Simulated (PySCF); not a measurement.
Gas-phase reaction: 2 SiH₂(NH₂)₂ + 3 SiHF₃ ⇌ 2 SiF₄.NH₃ + 2 H₂SiNH + SiH₃F

Computed with PySCF (xtb for GFN2) and rigid-rotor harmonic-oscillator thermochemistry at 1 bar. † marks an energy on the PBE0/def2-TZVP geometry and frequencies; other levels use their own. MP2 and CCSD(T) freeze the core. 6-31G* has spherical d functions here. All species are closed-shell singlets. B3LYP is the form with VWN-RPA correlation. No R ln 2 is added for the mirror-image form of SiH₂(NH₂)₂. Adducts (SiF₄.NH₃) have no counterpoise correction, and HF, PBE, BLYP, B3LYP and PBE0 lack dispersion. SiH₂(NH₂)₂, SiF₄.NH₃, H₂SiNH: computed as isolated molecules; such fragments, hydroxides, amides, oligomers or adducts are transient or little studied in the gas. MP2 isn't extrapolated to the basis-set limit; its ΔH°(298 K) is 426.7 kJ in def2-SVP and 511.4 kJ in def2-TZVPP. CCSD(T) isn't extrapolated to the basis-set limit. The harmonic model lacks anharmonicity and excited electronic states, which grow with temperature; levels with a mode under 35 cm⁻¹ are left out. Internal rotation in SiH₂(NH₂)₂, SiF₄.NH₃ is treated as a harmonic vibration of one conformer, which makes the entropy rough. Warning, large T1 diagnostic: H₂SiNH (CCSD(T)/def2-SVP†).

ΔH° and ΔS° at 298 K: B3LYP/6-31G* 447 kJ, 3 J/K; B3LYP/def2-TZVP† 504 kJ, -3 J/K; CCSD(T)/def2-SVP† 408 kJ, -3 J/K; GFN2-xTB 334 kJ, 28 J/K; HF/6-31G* 550 kJ, 1 J/K; MP2/def2-SVP† 427 kJ, -3 J/K.

Q: With the heat capacities included, give log10 K (1 bar) at 600, 800, 1400, 2000, 2500 K from B3LYP/6-31G*, B3LYP/def2-TZVP†, CCSD(T)/def2-SVP†, GFN2-xTB, HF/6-31G*, MP2/def2-SVP†.

A: 
```csv
T (K),B3LYP/6-31G*,B3LYP/def2-TZVP†,CCSD(T)/def2-SVP†,GFN2-xTB,HF/6-31G*,MP2/def2-SVP†
600,-38.7,-44.0,-35.6,-27.5,-47.7,-37.3
800,-29.0,-33.0,-26.7,-20.2,-35.7,-28.0
1400,-16.4,-18.9,-15.3,-10.8,-20.3,-16.0
2000,-11.4,-13.2,-10.7,-7.1,-14.2,-11.2
2500,-9.1,-10.6,-8.6,-5.3,-11.3,-9.0
```
